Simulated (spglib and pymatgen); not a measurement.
K(FeP)2: a form to analyse

```
CELL_PARAMETERS angstrom
     -1.88163     1.88163     6.28242
      1.88163    -1.88163     6.28242
      1.88163     1.88163    -6.28242
ATOMIC_POSITIONS crystal
  K  0.00000 0.00000 0.00000
  Fe 0.75000 0.25000 0.50000
  Fe 0.25000 0.75000 0.50000
  P  0.33507 0.33507 0.00000
  P  0.66493 0.66493 0.00000
```

Task: Determine the space group and list the independent atoms.

Result: Tetragonal, point group 4/mmm, Pearson symbol tI10; the primitive cell holds 5 atoms. Sites, in one of the equivalent choices of origin:

Space group I4/mmm (No. 139); a = 3.763 Å, b = 3.763 Å, c = 12.565 Å, α = 90.00°, β = 90.00°, γ = 90.00°

```tsv
atom	site	symmetry	x	y	z
K	2a	4/mmm	0.0000	0.0000	0.0000
Fe	4d	-4m2	0.0000	0.5000	0.2500
P	4e	4mm	0.0000	0.0000	0.3351
```

Structure: Materials Project mp-1206409, relaxed with DFT. (spglib and pymatgen; tolerance 0.01 Å.)
